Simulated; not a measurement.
# Window, cutoff, shift and broadening in a BSE run on Ga2O3 (C2/m), part 2 of 3

Which settings matter for the excitons and spectrum of Ga2O3 (C2/m)?

Bethe-Salpeter equation with static RPA screening on PBE, plane waves, PAW; PAW set soft_1. Known limits of the many-body steps: not at the basis limit; no spin-orbit coupling; bindings not settled in the k mesh.

So far. Step 2 (6×6×4 mesh, bands v12 to c5, scissors 1.791 eV …): The lowest singlet stands at 3.857 eV, 0.395 eV under the least direct gap on its mesh. Step 3 (Changed: levels from G0W0): The lowest singlet stands at 3.862 eV, 0.386 eV under the least direct gap on its mesh; the first exciton run gave 3.857 eV and 0.395 eV.

**4. Changed: window v13 to c7**

Contents of input.yaml:

```yaml
crystal:
  lattice:
    - [6.107, -1.51855, 0.0]
    - [6.107, 1.51855, 0.0]
    - [-1.3859888959, 0.0, 5.630008738]
  atoms:
    - { symbol: Ga, position: [0.0905, 0.0905, 0.7946] }
    - { symbol: Ga, position: [0.9095, 0.9095, 0.2054] }
    - { symbol: Ga, position: [0.65866, 0.65866, 0.31402] }
    - { symbol: Ga, position: [0.34134, 0.34134, 0.68598] }
    - { symbol: O, position: [0.1645, 0.1645, 0.1098] }
    - { symbol: O, position: [0.8355, 0.8355, 0.8902] }
    - { symbol: O, position: [0.1733, 0.1733, 0.5632] }
    - { symbol: O, position: [0.8267, 0.8267, 0.4368] }
    - { symbol: O, position: [0.4959, 0.4959, 0.2566] }
    - { symbol: O, position: [0.5041, 0.5041, 0.7434] }
kpoints:
  mp_grid: { grid: [6, 6, 4] }
hamiltonian:
  xc: pbe
  pseudopotentials: { kind: paw, paw: { folder: soft_1 } }
scf:
  occupations: { method: fixed }
gw:
  n_empty_bands: 169
  ecut_chi: 150
  qp_bands: [v1, c1]
  qp_kpoints: []
  bse:
    transition_bands: [v13, c7]
    qp_source: scissors
    spin: singlet
    broadening: 0.15
    e_max: 13
    de: 0.1
    n_excitons: 12
    scissors: 1.791
```

Launch:

```
> dft run input.yaml --threads 3 --pin off --max-ram 92160MiB --backend cuda --events-out ev --progress --plain --runs-dir out --devices 1 --max-vram 13GiB
```

Numbers of over 12 decimals in the logs are rounded to 6 here.

The program printed:

```text
GPUs: using 1 of 1 available (devices: 1).
[...]
GPU FFT provider: cuFFT
GPU libraries: cuBLAS 13.8.2, cuFFT 12.4.0, cuSOLVER 12.3.4
Crystal: 10 atoms, lattice volume = 104.423 Å³
Basis set: ecut = 420 eV, 2037 PW (Γ)
Bands: 54, of which v1, the nominal top of the filled ones, is band 44 counted from 1 (43 counted from 0)
Symmetry: 4 space group operations
[...]
k-points: 47 of 144
[...]
k-point 46: bands = [... 40 lower, 7.5599, 7.5881, 7.5975, 8.1797, 13.4164, 13.5469, 14.4835, 14.7784, ... 6 higher]
--- G₀W₀: static screening alone, 144 q-points, 169 empty bands' worth ---
[...]
no quasiparticle row is asked (gw.qp_kpoints: []): no self-energy is formed
[...]
direct gap over the transition bands E_g = 4.2513 eV
[...]
solver: dense (13104 poles)
[...]
[key lines of the parts left out:]
SCF converged after 10 iterations
Free energy (F): -18540.021777 eV
Fermi energy:    8.179674 eV
```

Run time: 3.5 min. Hardware: 1 × NVIDIA H100 80GB HBM3 (shared by 6 runs) with 3 threads of AMD EPYC 7R13 (Zen 3), shared host; peak memory 3.6 GiB.

This step gave:

```
RPA ε∞ on this mesh (eigenvalues)                              : 3.817, 3.952, 3.957
lowest singlet exciton                                         : 3.856 eV
binding of the lowest state below the direct gap               : 0.3949 eV
first strong exciton (over a fiftieth of the strongest listed) : 3.856 eV
direct gap of the transition levels                            : 4.251 eV
transitions in the window                                      : 13104
```

The binding is 0.93 times the screened Coulomb term of one mesh cell (0.42 eV), so it is not shown settled.

The lowest singlet stands at 3.856 eV, 0.395 eV under the least direct gap on its mesh; the first exciton run gave 3.857 eV and 0.395 eV.

The ε₂ has structure finer than the step of the table below, so its rows give means over 0.5 eV, whole bins alone (the curve runs from 0 to 13 eV). Peaks (eV: height): BSE xx 4.80: 2.10, 5.40: 2.50, 5.90: 2.21, 9.50: 3.38; BSE yy 5.90: 3.09, 6.40: 3.07, 7.40: 3.25, 9.60: 4.33; BSE zz 5.00: 2.58, 7.00: 3.77, 7.90: 4.39, 10.10: 3.22; no interaction, no local fields xx 8.80: 2.91, 10.20: 3.54, 10.70: 3.75; no interaction, no local fields yy 11.10: 4.81.

Lorentzian half-width 0.15 eV; transition window only. Limits: finite bands, cutoff and mesh; no spin-orbit coupling; exciton not shown settled in the k mesh. ε₂ against photon energy; means over each step:

```
photon energy (eV)   BSE xx   BSE yy   BSE zz  no interaction, no local fields xx  no interaction, no local fields yy  no interaction, no local fields zz
               0.5  0.00574  0.00554  0.00660                             0.00319                             0.00303                             0.00352
               1.0   0.0121   0.0115   0.0140                             0.00660                             0.00623                             0.00730
               1.5   0.0199   0.0186   0.0231                              0.0105                             0.00978                              0.0117
               2.0   0.0306   0.0276   0.0363                              0.0153                              0.0140                              0.0172
               2.5   0.0478   0.0402   0.0589                              0.0218                              0.0192                              0.0250
               3.0   0.0831   0.0604    0.114                              0.0320                              0.0264                              0.0381
               3.5    0.224    0.100    0.486                              0.0525                              0.0372                              0.0703
               4.0     1.11    0.228     1.29                               0.146                              0.0572                               0.309
               4.5     1.09     1.11     1.01                               0.518                               0.122                               0.637
               5.0     1.89     2.08     1.99                               0.457                               0.472                               0.451
               5.5     1.99     2.07     1.64                               0.965                               0.885                                1.01
               6.0     1.90     2.53     2.10                                1.19                                1.10                                1.14
               6.5     1.98     2.79     2.30                                1.43                                1.30                                1.27
               7.0     2.17     2.29     3.24                                1.49                                1.65                                1.28
               7.5     2.87     2.99     3.72                                1.50                                1.51                                1.69
               8.0     2.82     2.72     4.02                                1.90                                2.15                                2.03
               8.5     2.76     3.52     2.87                                2.49                                2.11                                2.98
               9.0     3.06     3.72     2.79                                2.68                                2.57                                3.56
               9.5     3.23     3.99     2.82                                2.67                                2.94                                3.54
              10.0     2.73     4.05     3.07                                3.10                                3.20                                3.18
              10.5     2.23     3.52     2.53                                3.35                                4.03                                2.97
              11.0     2.15     2.65     1.74                                3.38                                4.48                                3.59
              11.5     1.74     1.89     1.34                                3.33                                4.59                                3.62
              12.0     1.19     1.39     1.09                                3.14                                4.38                                2.80
              12.5    0.786    0.966    0.855                                2.69                                3.51                                2.25
```

**5. Changed: screening cutoff 40 eV**

Changes to input.yaml since step 4:

```diff
@@ -25,3 +25,3 @@
   n_empty_bands: 169
-  ecut_chi: 150
+  ecut_chi: 40
   qp_bands: [v1, c1]
@@ -29,3 +29,3 @@
   bse:
-    transition_bands: [v13, c7]
+    transition_bands: [v12, c5]
     qp_source: scissors
@@ -33,3 +33,3 @@
     broadening: 0.15
-    e_max: 13
+    e_max: 10
     de: 0.1
```

The program printed:

```text
GPUs: using 1 of 1 available (devices: 1).
[...]
GPU FFT provider: cuFFT
GPU libraries: cuBLAS 13.8.2, cuFFT 12.4.0, cuSOLVER 12.3.4
Crystal: 10 atoms, lattice volume = 104.423 Å³
Basis set: ecut = 420 eV, 2037 PW (Γ)
Bands: 54, of which v1, the nominal top of the filled ones, is band 44 counted from 1 (43 counted from 0)
Symmetry: 4 space group operations
[...]
k-points: 47 of 144
[...]
k-point 46: bands = [... 40 lower, 7.5599, 7.5881, 7.5975, 8.1797, 13.4164, 13.5469, 14.4835, 14.7784, ... 6 higher]
--- G₀W₀: static screening alone, 144 q-points, 169 empty bands' worth ---
[...]
no quasiparticle row is asked (gw.qp_kpoints: []): no self-energy is formed
[...]
direct gap over the transition bands E_g = 4.2513 eV
[...]
solver: dense (8640 poles)
[...]
[key lines of the parts left out:]
SCF converged after 10 iterations
Free energy (F): -18540.021777 eV
Fermi energy:    8.179674 eV
```

Wall time 2.3 min (1 × NVIDIA H100 80GB HBM3 (shared by 6 runs) with 3 threads); peak memory 2.4 GiB.

Numbers from this step:

```
RPA ε∞ on this mesh (eigenvalues)                              : 3.885, 4.021, 4.038
lowest singlet exciton                                         : 3.860 eV
binding of the lowest state below the direct gap               : 0.3916 eV
first strong exciton (over a fiftieth of the strongest listed) : 3.860 eV
direct gap of the transition levels                            : 4.251 eV
transitions in the window                                      : 8640
```

The binding is 0.94 times the screened Coulomb term of one mesh cell (0.42 eV), so it is not shown settled.

The lowest singlet stands at 3.860 eV, 0.392 eV under the least direct gap on its mesh; the first exciton run gave 3.857 eV and 0.395 eV.

**6. Changed: no scissors**

Changes to input.yaml since step 5:

```diff
@@ -25,3 +25,3 @@
   n_empty_bands: 169
-  ecut_chi: 40
+  ecut_chi: 150
   qp_bands: [v1, c1]
@@ -33,5 +33,5 @@
     broadening: 0.15
-    e_max: 10
-    de: 0.1
+    e_max: 8
+    de: 0.05
     n_excitons: 12
-    scissors: 1.791
+    scissors: 0.0
```

The program printed:

```text
GPUs: using 1 of 1 available (devices: 1).
[...]
GPU FFT provider: cuFFT
GPU libraries: cuBLAS 13.8.2, cuFFT 12.4.0, cuSOLVER 12.3.4
Crystal: 10 atoms, lattice volume = 104.423 Å³
Basis set: ecut = 420 eV, 2037 PW (Γ)
Bands: 54, of which v1, the nominal top of the filled ones, is band 44 counted from 1 (43 counted from 0)
Symmetry: 4 space group operations
[...]
k-points: 47 of 144
[...]
k-point 46: bands = [... 40 lower, 7.5599, 7.5881, 7.5975, 8.1797, 13.4164, 13.5469, 14.4835, 14.7784, ... 6 higher]
--- G₀W₀: static screening alone, 144 q-points, 169 empty bands' worth ---
[...]
no quasiparticle row is asked (gw.qp_kpoints: []): no self-energy is formed
[...]
direct gap over the transition bands E_g = 2.4603 eV
[...]
solver: dense (8640 poles)
[...]
[key lines of the parts left out:]
SCF converged after 10 iterations
Free energy (F): -18540.021777 eV
Fermi energy:    8.179674 eV
```

The job ended after 3 min (1 × NVIDIA H100 80GB HBM3 (shared by 6 runs) with 3 threads; peak memory 3.1 GiB; 6.7 min of CPU time).

Numbers from this step:

* RPA ε∞ on this mesh (eigenvalues): 3.817, 3.952, 3.957
* lowest singlet exciton: 2.066 eV
* binding of the lowest state below the direct gap: 0.3948 eV
* first strong exciton (over a fiftieth of the strongest listed): 2.066 eV
* direct gap of the transition levels: 2.460 eV
* transitions in the window: 8640

The binding is 0.93 times the screened Coulomb term of one mesh cell (0.42 eV), so it is not shown settled.

The lowest singlet stands at 2.066 eV, 0.395 eV under the least direct gap on its mesh; the first exciton run gave 3.857 eV and 0.395 eV.

**7. Changed: broadening 0.5 eV**

Changes to input.yaml since step 6:

```diff
@@ -32,6 +32,6 @@
     spin: singlet
-    broadening: 0.15
-    e_max: 8
-    de: 0.05
+    broadening: 0.5
+    e_max: 10
+    de: 0.1
     n_excitons: 12
-    scissors: 0.0
+    scissors: 1.791
```

The program printed:

```text
GPUs: using 1 of 1 available (devices: 1).
[...]
GPU FFT provider: cuFFT
GPU libraries: cuBLAS 13.8.2, cuFFT 12.4.0, cuSOLVER 12.3.4
Crystal: 10 atoms, lattice volume = 104.423 Å³
Basis set: ecut = 420 eV, 2037 PW (Γ)
Bands: 54, of which v1, the nominal top of the filled ones, is band 44 counted from 1 (43 counted from 0)
Symmetry: 4 space group operations
[...]
k-points: 47 of 144
[...]
--- G₀W₀: static screening alone, 144 q-points, 169 empty bands' worth ---
[...]
no quasiparticle row is asked (gw.qp_kpoints: []): no self-energy is formed
[...]
direct gap over the transition bands E_g = 4.2513 eV
  independent-particle ε₂ (isotropic): no peak inside the photon grid reaches 0.5 of the largest value on it
[...]
solver: dense (8640 poles)
[...]
[key lines of the parts left out:]
SCF converged after 10 iterations
Free energy (F): -18540.021777 eV
Fermi energy:    8.179674 eV
```

It took 3.2 min on 1 × NVIDIA H100 80GB HBM3 (shared by 6 runs) with 3 threads; peak memory 3.1 GiB; 7.3 min of CPU time.

Numbers from this step:

- RPA ε∞ on this mesh (eigenvalues): 3.817, 3.952, 3.957
- lowest singlet exciton: 3.857 eV
- binding of the lowest state below the direct gap: 0.3947 eV
- first strong exciton (over a fiftieth of the strongest listed): 3.857 eV
- direct gap of the transition levels: 4.251 eV
- transitions in the window: 8640

The binding is 0.93 times the screened Coulomb term of one mesh cell (0.42 eV), so it is not shown settled.

The lowest singlet stands at 3.857 eV, 0.395 eV under the least direct gap on its mesh; the first exciton run gave 3.857 eV and 0.395 eV.

Lorentzian half-width 0.5 eV; transition window only. Limits: finite bands, cutoff and mesh; no spin-orbit coupling; exciton not shown settled in the k mesh. ε₂ against photon energy; read off at these points:

```
photon energy (eV)  BSE xx  BSE yy  BSE zz  no interaction, no local fields xx  no interaction, no local fields yy  no interaction, no local fields zz
              0.00       0       0       0                                   0                                   0                                   0
              0.50  0.0174  0.0156  0.0201                             0.00989                             0.00881                              0.0109
              1.00  0.0366  0.0326  0.0425                              0.0204                              0.0181                              0.0227
              1.50  0.0600  0.0525  0.0703                              0.0325                              0.0285                              0.0363
              2.00  0.0918  0.0780   0.109                              0.0474                              0.0409                              0.0534
              2.50   0.141   0.114   0.172                              0.0674                              0.0565                              0.0770
              3.00   0.231   0.170   0.299                              0.0973                              0.0777                               0.114
              3.50   0.439   0.271   0.615                               0.150                               0.109                               0.187
              4.00   0.882   0.499    1.02                               0.268                               0.163                               0.360
              4.50    1.16    1.05    1.15                               0.470                               0.276                               0.556
              5.00    1.54    1.61    1.57                               0.607                               0.521                               0.628
              5.50    1.69    1.84    1.66                               0.895                               0.823                               0.908
              6.00    1.72    2.07    1.91                                1.12                                1.05                                1.10
              6.50    1.81    2.19    2.20                                1.30                                1.25                                1.24
              7.00    2.00    2.14    2.65                                1.42                                1.47                                1.38
              7.50    2.29    2.31    2.98                                1.55                                1.59                                1.66
              7.80    2.34    2.29    3.11                                1.70                                1.76                                1.87
              8.00    2.33    2.31    3.04                                1.84                                1.89                                2.04
              8.50    2.31    2.47    2.56                                2.19                                2.06                                2.59
              8.70    2.32    2.49    2.43                                2.30                                2.15                                2.78
              9.00    2.37    2.45    2.29                                2.38                                2.33                                2.97
              9.20    2.39    2.40    2.22                                2.40                                2.44                                3.04
              9.50    2.33    2.29    2.12                                2.48                                2.59                                3.03
             10.00    1.99    1.99    2.01                                2.68                                2.80                                2.84
```

(Continued in part 3 of 3.)

[Paths, hosts, dates, memory and timing lines, banners, echoed tables and standing remarks are left out of the program output.]

[Logs are printed without paths, hosts, clocks, repeated set-up lines and the standing remarks that a program may print on its own settings, such as how far it seeks lower states.]

[Runs of the session that timed out or met a known fault of the program may be left out.]

[Cells called generated may have been cut or substituted from an entry of the Crystallography Open Database or the Materials Project.]

[Hosts, paths, dates, database ids (printed as entryN), source tags and the programs' standing remarks are cut or masked in the printed files.]
